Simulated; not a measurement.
# S on Au(110): change of the work function, part 2 of 4

Wanted: Δφ(θ) for S/Au(110), starting from the shortbridge site.

Plane-wave DFT, PBE-D3(BJ), built-in PAW (the session's first sound run).

So far, work function, upper face (eV): step 2 (the clean slab) 4.99.

**3. The covered slab, k-mesh 4×5×1, coverage 0.25 ML**

System of this step: Au20S (S/Au(110)). The cell holds 21 atoms: 20 Au and 1 S. Its edges and angles: a = 8.160 Å, b = 5.770 Å, c = 25.908 Å, α = 90.0°, β = 90.0°, γ = 90.0°. Vacuum lies along c.

The clean slab as it ended is repeated in the plane and the adsorbate is set on one face; the cell's size fixes the coverage, and the k-mesh shrinks with it to keep the sampling density about even. Adsorbate and upper layers relax, since the dipole depends on the height.

The input, input.yaml:

```yaml
crystal:
  lattice:
    - [8.16, 0.0, 0.0]
    - [0.0, 5.7699913344, 0.0]
    - [0.0, 0.0, 25.9083893132]
  atoms:
    - { symbol: Au, position: [0.0, 0.0, 0.3473778277] }
    - { symbol: Au, position: [0.25, 0.25, 0.4030546904] }
    - { symbol: Au, position: [0.0, 0.0, 0.460532783] }
    - { symbol: Au, position: [0.25, 0.25, 0.5202459808] }
    - { symbol: Au, position: [0.0, 0.0, 0.5723742808] }
    - { symbol: Au, position: [0.0, 0.5, 0.3473778277] }
    - { symbol: Au, position: [0.25, 0.75, 0.4030546904] }
    - { symbol: Au, position: [0.0, 0.5, 0.460532783] }
    - { symbol: Au, position: [0.25, 0.75, 0.5202459808] }
    - { symbol: Au, position: [0.0, 0.5, 0.5723742808] }
    - { symbol: Au, position: [0.5, 0.0, 0.3473778277] }
    - { symbol: Au, position: [0.75, 0.25, 0.4030546904] }
    - { symbol: Au, position: [0.5, 0.0, 0.460532783] }
    - { symbol: Au, position: [0.75, 0.25, 0.5202459808] }
    - { symbol: Au, position: [0.5, 0.0, 0.5723742808] }
    - { symbol: Au, position: [0.5, 0.5, 0.3473778277] }
    - { symbol: Au, position: [0.75, 0.75, 0.4030546904] }
    - { symbol: Au, position: [0.5, 0.5, 0.460532783] }
    - { symbol: Au, position: [0.75, 0.75, 0.5202459808] }
    - { symbol: Au, position: [0.5, 0.5, 0.5723742808] }
    - { symbol: S, position: [0.0, 0.25, 0.6526221723] }
kpoints:
  mp_grid: { grid: [4, 5, 1] }
hamiltonian:
  xc: pbe
  dispersion: d3bj
scf:
  occupations: { method: fermi_dirac, width: 0.1 }
  convergence: { dr2_threshold: 1.0e-08 }
efield:
  axis: 3
  dipole_correction: true
  ramp_position: 0.97
  ramp_width: 0.06
relax:
  f_tol: 0.02
  max_steps: 60
  constraints: [{ sites: [0, 1, 5, 6, 10, 11, 15, 16] }]
output:
  bader: true
  dos: { projected: true, e_range: [-8, 4] }
  write_potential: true
  write_density: true
  volumetric_format: npy
  elf: true
```

Launch:

```bash
dft run input.yaml --threads 4 --pin off --max-ram 12288MiB --backend cpu --events-out ev --progress --plain --runs-dir out
```

Numbers of over 12 decimals in the logs are rounded to 6 here.

Log:

```text
[...]
Crystal: 21 atoms, lattice volume = 1219.848 Å³
Basis set: ecut = 420 eV, 23911 PW (Γ), exchange–correlation on 120×80×360 points (8 copies of the dense FFT grid, shifted against one another)
Bands: 232, of which v1, the nominal top of the filled ones, is band 193 counted from 1 (192 counted from 0)
Symmetry: 4 space group operations
[...]
k-points: 9 of 20
[...]
SCF iter   1: F=—  HF=-263892.312936 eV  |F-HF|=—  |Δ(HF+E_count)|=         —  Δρ=2.95e-3  dr2=8.67e-1  ethr=1.77e-3  p=-0.251 e·Å  D=-3.73e-2 V/Å  ΔV_dip=0.97 eV  dr2_dipole=2.57e-2  V_vac-E_F(+/−)=5.58/4.62 eV  ⟨swp⟩=8.3  Hψ=9233  notcnv=0  defer=139
[...]
SCF iter  10: F=-263892.269284 eV  HF=-263892.269284 eV  |F-HF|=6.23e-9  |Δ(HF+E_count)|=   4.79e-8  Δρ=3.00e-7  dr2=2.28e-9  ethr=2.59e-12  p=-0.246 e·Å  D=-3.66e-2 V/Å  ΔV_dip=0.95 eV  dr2_dipole=1.51e-12  V_vac-E_F(+/−)=5.89/4.95 eV  ⟨swp⟩=20.7  Hψ=17279  notcnv=0
SCF 1 converged in 10 iterations: F = -263892.269284 eV  dr2 = 2.28e-9
[...]
relax step   1: F+E_penalty+E_count = -263892.26928377 eV  Δ(F+E_penalty+E_count) = +0.000e0 eV  max|allowed force component| = 2.221e0 eV/Å  Δτ_max = 0.0000 Å  (10 SCF iters, accepted)
[...]
SCF iter   9: F=-263892.717185 eV  HF=-263892.717185 eV  |F-HF|=5.23e-8  |Δ(HF+E_count)|=   2.09e-7  Δρ=5.52e-7  dr2=4.26e-9  ethr=2.59e-12  p=-0.184 e·Å  D=-2.73e-2 V/Å  ΔV_dip=0.71 eV  dr2_dipole=4.39e-12  V_vac-E_F(+/−)=5.67/4.96 eV  ⟨swp⟩=17.6  Hψ=16232  notcnv=0
SCF 2 converged in 9 iterations: F = -263892.717185 eV  dr2 = 4.26e-9
relax step   2: F+E_penalty+E_count = -263892.71718493 eV  Δ(F+E_penalty+E_count) = -4.479e-1 eV  max|allowed force component| = 4.322e-1 eV/Å  Δτ_max = 0.1908 Å  (9 SCF iters, accepted)
SCF iter   1: F=—  HF=-263892.734420 eV  |F-HF|=—  |Δ(HF+E_count)|=         —  Δρ=9.92e-4  dr2=2.11e-2  ethr=1.05e-4  p=-0.184 e·Å  D=-2.73e-2 V/Å  ΔV_dip=0.71 eV  dr2_dipole=3.34e-3  V_vac-E_F(+/−)=5.66/4.96 eV  ⟨swp⟩=3.0  Hψ=3839  notcnv=0  defer=202
[...]
SCF iter   8: F=-263892.730273 eV  HF=-263892.730273 eV  |F-HF|=4.25e-8  |Δ(HF+E_count)|=   1.30e-7  Δρ=4.16e-7  dr2=2.92e-9  ethr=2.59e-12  p=-0.174 e·Å  D=-2.58e-2 V/Å  ΔV_dip=0.67 eV  dr2_dipole=6.44e-12  V_vac-E_F(+/−)=5.63/4.96 eV  ⟨swp⟩=15.7  Hψ=15865  notcnv=0
SCF 3 converged in 8 iterations: F = -263892.730273 eV  dr2 = 2.92e-9
relax step   3: F+E_penalty+E_count = -263892.73027343 eV  Δ(F+E_penalty+E_count) = -1.309e-2 eV  max|allowed force component| = 1.061e-1 eV/Å  Δτ_max = 0.0413 Å  (8 SCF iters, accepted)
[...]
relax step   4: F+E_penalty+E_count = -263892.73309306 eV  Δ(F+E_penalty+E_count) = -2.820e-3 eV  max|allowed force component| = 2.563e-2 eV/Å  Δτ_max = 0.0147 Å  (7 SCF iters, accepted)
SCF iter   1: F=—  HF=-263892.733909 eV  |F-HF|=—  |Δ(HF+E_count)|=         —  Δρ=7.58e-5  dr2=5.90e-5  ethr=2.11e-7  p=-0.176 e·Å  D=-2.60e-2 V/Å  ΔV_dip=0.67 eV  dr2_dipole=2.17e-7  V_vac-E_F(+/−)=5.64/4.97 eV  ⟨swp⟩=3.0  Hψ=4567  notcnv=0  defer=1
[...]
SCF iter   6: F=-263892.733261 eV  HF=-263892.733261 eV  |F-HF|=1.65e-8  |Δ(HF+E_count)|=   2.78e-8  Δρ=2.67e-7  dr2=1.13e-9  ethr=2.59e-12  p=-0.176 e·Å  D=-2.61e-2 V/Å  ΔV_dip=0.68 eV  dr2_dipole=1.67e-12  V_vac-E_F(+/−)=5.64/4.97 eV  ⟨swp⟩=11.2  Hψ=14292  notcnv=0
SCF 5 converged in 6 iterations: F = -263892.733261 eV  dr2 = 1.13e-9
relax step   5: F+E_penalty+E_count = -263892.73326112 eV  Δ(F+E_penalty+E_count) = -1.681e-4 eV  max|allowed force component| = 9.179e-4 eV/Å  Δτ_max = 0.0031 Å  (6 SCF iters, accepted)
NSCF: frozen V_eff on 9 k-points
[...]
SCF converged after 6 iterations
Free energy (F): -263892.733261 eV
[...]
Internal energy: -263892.511326 eV  (E = F + TS)
E sigma→0 (E₀):  -263892.622293 eV
Entropy (-TS):   -0.221935 eV (-10.568 meV/atom)
Fermi energy:    2.068299 eV
Dipole field:    D = -0.026077 V/Å  (p = -0.175796 e·Å, saw-weighted, corrected)
Work function:   Φ+ = 5.6418 eV   Φ− = 4.9662 eV
[...]
--- Forces (eV/Å), atoms counted from 1 ---
  atom   1  Au    -0.00000000     0.02378516     0.32792463
  atom   2  Au    -0.09163694     0.00000000    -0.24169437
  atom   3  Au    -0.00000000     0.00029024    -0.00073572
  atom   4  Au    -0.00084804     0.00000000    -0.00091792
  atom   5  Au    -0.00000000    -0.00072053     0.00031006
  atom   6  Au     0.00000000    -0.02378516     0.32792463
  atom   7  Au    -0.03689785     0.00000000    -0.31859195
  atom   8  Au     0.00000000    -0.00029024    -0.00073572
  atom   9  Au     0.00084465    -0.00000000     0.00046912
  atom  10  Au     0.00000000     0.00072053     0.00031006
  atom  11  Au     0.00000000    -0.00156305     0.23259752
  atom  12  Au     0.09163694    -0.00000000    -0.24169437
  atom  13  Au     0.00000000     0.00018555    -0.00060038
  atom  14  Au     0.00084804    -0.00000000    -0.00091792
  atom  15  Au     0.00000000    -0.00050444     0.00080685
  atom  16  Au    -0.00000000     0.00156305     0.23259752
  atom  17  Au     0.03689785    -0.00000000    -0.31859195
  atom  18  Au    -0.00000000    -0.00018555    -0.00060038
  atom  19  Au    -0.00084465     0.00000000     0.00046912
  atom  20  Au    -0.00000000     0.00050444     0.00080685
  atom  21  S     -0.00000000     0.00000000     0.00086650
  max |Σ_I F_I| component: 2.18e-6 eV/Å
--- Band table (eV; the first three rows and the last of 9) ---
  k-point 0: bands = [... 189 lower, 1.5536, 1.6734, 2.1728, 2.2183, 2.5744, 2.6101, 2.6720, 2.7438, ... 35 higher]
  k-point 1: bands = [... 189 lower, 1.1320, 1.2009, 1.4890, 1.8836, 2.0287, 2.0971, 2.8742, 2.8879, ... 35 higher]
  k-point 2: bands = [... 189 lower, 1.1377, 1.2051, 1.3238, 1.6610, 1.8891, 2.0615, 2.2741, 2.9313, ... 35 higher]
  k-point 8: bands = [... 189 lower, 0.8499, 1.6257, 1.6303, 1.8498, 2.6168, 2.6438, 3.1892, 3.2262, ... 35 higher]
--- Relaxed structure (5 steps of the walk, 5 accepted, 0 SCFs on fresh bases) ---
  F+E_penalty+E_count = -263892.73326112 eV   max|allowed force component| = 9.179e-4 eV/Å
  atoms:
    - { symbol: Au, position: [0.0, 0.0, 0.347378] }
    - { symbol: Au, position: [0.25, 0.250000, 0.403055] }
    - { symbol: Au, position: [0, 0.00121996, 0.462486] }
    - { symbol: Au, position: [0.250979, 0.250000, 0.518922] }
    - { symbol: Au, position: [4.343417579016005e-19, -0.011065, 0.577158] }
    - { symbol: Au, position: [0.0, 0.500000, 0.347378] }
    - { symbol: Au, position: [0.25, 0.750000, 0.403055] }
    - { symbol: Au, position: [0, 0.498780, 0.462486] }
    - { symbol: Au, position: [0.246190, 0.750000, 0.519192] }
    - { symbol: Au, position: [-4.34341757901601e-19, 0.511065, 0.577158] }
    - { symbol: Au, position: [0.5, 0.0, 0.347378] }
    - { symbol: Au, position: [0.750000, 0.250000, 0.403055] }
    - { symbol: Au, position: [0.5, -0.00140005, 0.460342] }
    - { symbol: Au, position: [0.749021, 0.250000, 0.518922] }
    - { symbol: Au, position: [0.5, -0.000917775, 0.571458] }
    - { symbol: Au, position: [0.5, 0.500000, 0.347378] }
    - { symbol: Au, position: [0.750000, 0.750000, 0.403055] }
    - { symbol: Au, position: [0.5, 0.501400, 0.460342] }
    - { symbol: Au, position: [0.753810, 0.750000, 0.519192] }
    - { symbol: Au, position: [0.5, 0.500918, 0.571458] }
    - { symbol: S, position: [0, 0.250000, 0.644219] }
--- Bader charges: 21 sites ---
  site symbol  charge [e]  shift [e]
     0     Au     -0.0420     0.0000
     1     Au      0.0233     0.0000
     2     Au      0.0236     0.0000
     3     Au      0.0461     0.0000
     4     Au      0.0612     0.0024
     5     Au     -0.0420     0.0000
     6     Au      0.0197     0.0000
     7     Au      0.0236     0.0000
     8     Au      0.0098     0.0000
     9     Au      0.0612     0.0024
    10     Au     -0.0387     0.0000
    11     Au      0.0233     0.0000
    12     Au      0.0410     0.0000
    13     Au      0.0461     0.0000
    14     Au     -0.0107     0.0000
    15     Au     -0.0387     0.0000
    16     Au      0.0197     0.0000
    17     Au      0.0410     0.0000
    18     Au      0.0098     0.0000
    19     Au     -0.0107     0.0000
    20      S     -0.2664     0.0048
  estimated error of the sums over rays = 3.3e-4 e
```

Wall time 7.8 min (4 threads of Arm Neoverse V2, shared host); peak memory 6.2 GiB; 30 min of CPU time.

Relaxation path:

| step | energy less that of the first step (eV) | largest force component (eV/Å) |
| --- | --- | --- |
| 1 | 0.0000 | 2.2213 |
| 2 | -0.4479 | 0.4322 |
| 3 | -0.4610 | 0.1061 |
| 4 | -0.4638 | 0.0256 |
| 5 | -0.4640 | 0.0009 |

Forces are held to the 4 operations that the run works with; a distortion that breaks them can't arise in this run.

The atoms that moved most (Å):

| atom | dx | dy | dz | length |
| --- | --- | --- | --- | --- |
| S21 | 0.000 | 0.000 | -0.218 | 0.218 |
| Au10 | 0.000 | 0.064 | 0.124 | 0.139 |
| Au5 | 0.000 | -0.064 | 0.124 | 0.139 |
| Au3 | 0.000 | 0.007 | 0.051 | 0.051 |
| Au8 | 0.000 | -0.007 | 0.051 | 0.051 |
| Au9 | -0.031 | 0.000 | -0.027 | 0.041 |
| Au19 | 0.031 | 0.000 | -0.027 | 0.041 |
| Au4 | 0.008 | 0.000 | -0.034 | 0.035 |

Final coordinates:

```xyz
21
Lattice="8.1600 0.0000 0.0000 0.0000 5.7700 0.0000 0.0000 0.0000 25.9084" Properties=species:S:1:pos:R:3
Au    0.0000    0.0000    9.0000
Au    2.0400    1.4425   10.4425
Au    0.0000    0.0070   11.9823
Au    2.0480    1.4425   13.4444
Au    0.0000   -0.0638   14.9532
Au    0.0000    2.8850    9.0000
Au    2.0400    4.3275   10.4425
Au    0.0000    2.8780   11.9823
Au    2.0089    4.3275   13.4514
Au    0.0000    2.9488   14.9532
Au    4.0800    0.0000    9.0000
Au    6.1200    1.4425   10.4425
Au    4.0800   -0.0081   11.9267
Au    6.1120    1.4425   13.4444
Au    4.0800   -0.0053   14.8056
Au    4.0800    2.8850    9.0000
Au    6.1200    4.3275   10.4425
Au    4.0800    2.8931   11.9267
Au    6.1511    4.3275   13.4514
Au    4.0800    2.8903   14.8056
S     0.0000    1.4425   16.6907
```

Numbers from this step:

```yaml
energy_at_zero_smearing: -263892.6223 eV
work_function_upper_face: 5.642 eV
work_function_lower_face: 4.966 eV
dipole_along_the_normal: -0.1758 e·Å
step_between_the_vacuum_levels: 0.6756 eV
```

Running mean over 1.442 Å of the planar mean; the ramp of the sawtooth is left out. Table of electron's electrostatic potential energy less the Fermi level by z:

z (Å), electron's electrostatic potential energy less the Fermi level (eV) and a bar from the least value:
```
      3.5       4.97 #############################
      4.0       4.97 #############################
      4.5       4.97 #############################
      5.0       4.96 #############################
      5.5       4.96 #############################
      6.0       4.95 #############################
      6.5       4.90 ############################
      7.0       4.69 ############################
      7.5       3.79 ##########################
      8.0       0.67 ###################
      8.5      -3.75 ##########
      9.0      -7.06 ###
      9.5      -8.13 #
     10.0      -8.36 
     10.5      -8.28 #
     11.0      -8.06 #
     11.5      -8.09 #
     12.0      -8.25 #
     12.5      -8.21 #
     13.0      -8.25 #
     13.5      -8.50 
     14.0      -8.53 
     14.5      -8.16 #
     15.0      -6.57 ####
     15.5      -2.97 ############
     16.0       0.79 ####################
     16.5       2.82 ########################
     17.0       3.67 ##########################
     17.5       4.57 ############################
     18.0       5.31 #############################
     18.5       5.57 ##############################
     19.0       5.63 ##############################
     19.5       5.64 ##############################
     20.0       5.64 ##############################
     20.5       5.64 ##############################
     21.0       5.64 ##############################
     21.5       5.64 ##############################
     22.0       5.64 ##############################
     22.5       5.64 ##############################
```

The density of states has structure finer than the step of the table below, so its rows give means over 0.25 eV, whole bins alone (the curve runs from -8 to 1.98 eV). Peaks (eV: height): -4.870: 101, -4.780: 77.3, -4.630: 64.9, -4.540: 68.9, -4.000: 81.5, -3.880: 97.9, -3.670: 94.8.

The density of states by energy, zero at the Fermi level; means over each step:

| energy (eV) | density of states (states/eV a cell) |
| --- | --- |
| -7.75 | 2.04 |
| -7.50 | 1.96 |
| -7.25 | 3.08 |
| -7.00 | 5.98 |
| -6.75 | 9.37 |
| -6.50 | 16.9 |
| -6.25 | 22.5 |
| -6.00 | 30.1 |
| -5.75 | 33.3 |
| -5.50 | 31.3 |
| -5.25 | 26.2 |
| -5.00 | 46.2 |
| -4.75 | 52.1 |
| -4.50 | 45.2 |
| -4.25 | 45.2 |
| -4.00 | 57.5 |
| -3.75 | 50.1 |
| -3.50 | 30.9 |
| -3.25 | 45.3 |
| -3.00 | 48.1 |
| -2.75 | 41.0 |
| -2.50 | 53.0 |
| -2.25 | 53.8 |
| -2.00 | 52.4 |
| -1.75 | 34.9 |
| -1.50 | 13.8 |
| -1.25 | 9.22 |
| -1.00 | 6.65 |
| -0.75 | 7.54 |
| -0.50 | 9.12 |
| -0.25 | 7.37 |
| 0.00 | 6.65 |
| 0.25 | 8.15 |
| 0.50 | 8.59 |
| 0.75 | 6.19 |
| 1.00 | 8.30 |
| 1.25 | 6.54 |
| 1.50 | 5.88 |
| 1.75 | 6.58 |

Projected DOS per atom over height of the atomic layer and energy from the Fermi level. Layers: Au4 Au4 Au4 Au4 Au4 S from below.

Values in states/eV, 22 rows by 6 columns, each cell a mean:
```
0.21 0.21 0.18 0.19 0.20 0.20
0.27 0.23 0.17 0.21 0.22 0.23
0.30 0.25 0.23 0.24 0.24 0.29
0.32 0.29 0.32 0.30 0.27 0.72
0.27 0.24 0.27 0.22 0.27 1.14
0.29 0.22 0.23 0.25 0.48 2.25
0.28 0.21 0.21 0.21 0.35 1.03
0.64 0.45 0.56 0.52 0.70 0.92
2.73 2.20 2.09 1.91 1.83 0.29
3.85 2.36 1.66 2.48 2.86 0.43
2.77 1.97 1.74 2.19 2.28 0.46
3.08 1.55 2.08 1.57 2.65 0.53
2.57 1.91 2.14 2.02 2.68 0.56
2.34 2.20 2.54 2.06 2.45 0.75
1.87 2.64 1.89 2.42 2.19 0.73
1.27 2.31 1.44 2.27 2.03 0.83
0.89 1.97 1.82 1.83 1.10 0.27
0.65 1.67 2.42 1.69 0.90 0.34
0.31 1.07 1.59 1.22 0.51 0.16
0.20 0.51 0.52 0.54 0.25 0.08
0.05 0.16 0.23 0.18 0.07 0.02
0.04 0.13 0.21 0.14 0.04 0.01
```
Columns: height of the atomic layer (Å) from 9 to 16.7 (not evenly spaced); rows upwards: energy from the Fermi level (eV) from -7.96 to 1.95.

Valence density in the cb plane at fractional x = 0.000, with atoms of Au and S within 0.2 Å of it. It is the smooth field of the valence electrons, not physical close to the nuclei.

Ten even steps from '0' (0 e/Å³) to '9' (13 e/Å³), each cell a mean:
```
01586200014773000037841000000000000000000000
00132000001221000013310000000000000000000000
00000000000000000000000000000000000000000000
00000000000000000000000000000000000000000000
00000000000000000000000000000000000000000000
00232000001321000013320000000000000000000000
01586200014773000037841000000000000000000000
02697300015984000048941000000000000000000000
01354100002552000024420000000000000000000000
00011000000110000000100000000000000000000000
00000000000000000000000000000000000000000000
00000000000000000000000000000000000000000000
00011000000110000000000000000000000000000000
01354100002552000024420000000000000000000000
02698300015984000048951000000000000000000000
```
Columns run along c (16.0 Å, from fractional 0.30 to 0.92 of the cell), rows up along b (5.8 Å). Atoms in or near the plane, at fractional coordinates: Au at (0.35, 0.00), Au at (0.46, 0.00), Au at (0.58, 0.99), Au at (0.35, 0.50), Au at (0.46, 0.50), Au at (0.58, 0.51), S at (0.64, 0.25).

ELF in the cb plane at fractional x = 0.000, with atoms of Au and S within 0.2 Å of it. It is the smooth field of the valence electrons, not physical close to the nuclei.

Ten even steps from '0' (0.00) to '9' (0.88), each cell a mean:
```
35677532246776422367764322110000000000000000
34555421134554222245654321000000000000000000
22333211122332211223332210000000000000000000
12222211112222111222222100000000000000000000
22333211122332211223433210000000000000000000
34555421135554322245654321000000000000000000
35677532246776422367764322210000000000000000
35687532246876422467864345542100000000000000
34666532245665322356643688875210000000000000
23444321123443211234336878997410000000000000
22222211112222111122247613998520000000000000
22222211112222111122247513998520000000000000
23444321123443211234336888997410000000000000
34666532245665322356643688875210000000000000
35687532246876422467864345542100000000000000
```
Columns run along c (16.0 Å, from fractional 0.30 to 0.92 of the cell), rows up along b (5.8 Å). Atoms in or near the plane, at fractional coordinates: Au at (0.35, 0.00), Au at (0.46, 0.00), Au at (0.58, 0.99), Au at (0.35, 0.50), Au at (0.46, 0.50), Au at (0.58, 0.51), S at (0.64, 0.25).

Electrostatic potential energy in the cb plane at fractional x = 0.000, with atoms of Au and S within 0.2 Å of it. With pseudopotentials it is smooth inside the atoms' cores, unlike the true potential.

Ten even steps from '0' (-48 eV) to '9' (8 eV), each cell a mean:
```
84000279850001688610005899999999999999999999
97312689974125899741137999999999999999999999
99877899998778999986679999999999999999999999
99989999999889999998899999999999999999999999
99877899998778999976679999999999999999999999
97312589974125899741137999999999999999999999
84000279850001688610005899999999999999999999
83000179840001588510005899999999999999999999
85100489862002799731026777899999999999999999
98645799986447899876577433589999999999999999
99888999998888999998886233379999999999999999
99888999998888999998886233379999999999999999
98645799986457899876577423589999999999999999
85100489861002799730026877899999999999999999
83000179840000588510005899999999999999999999
```
Columns run along c (16.0 Å, from fractional 0.30 to 0.92 of the cell; values clipped at the 3rd and 97th percentile), rows up along b (5.8 Å). Atoms in or near the plane, at fractional coordinates: Au at (0.35, 0.00), Au at (0.46, 0.00), Au at (0.58, 0.99), Au at (0.35, 0.50), Au at (0.46, 0.50), Au at (0.58, 0.51), S at (0.64, 0.25).

The relaxation took 5 steps and lowered the energy by 0.46 eV; the largest force on the free atoms ends at 9.2e-4 eV/Å.

By hand: a sheet of dipoles makes a step −p/(ε₀A) in the electron's potential. With e/ε₀ = 180.95 V·Å, p = -0.1758 e·Å and A = 47.08 Å², that is −180.95 × (-0.1758) / 47.08 = +0.676 eV, and the two vacuum levels of the run differ by +0.676 eV.

The covered face has 5.64 eV, +0.65 eV against the clean one; the bare back face has moved by -0.04 eV, a measure of how thin the slab is.

[end of part 2 of 4]

[Logs are printed without paths, hosts, clocks, repeated set-up lines and the standing remarks that a program may print on its own settings, such as how far it seeks lower states.]

[Hosts, paths, dates, database ids (printed as entryN), source tags and the programs' standing remarks are cut or masked in the printed files.]

[Maps of the electrostatic potential energy from the program leave out the sawtooth potential of an applied field or a dipole correction, so their vacuum need not be flat; planar profiles and work functions include it.]
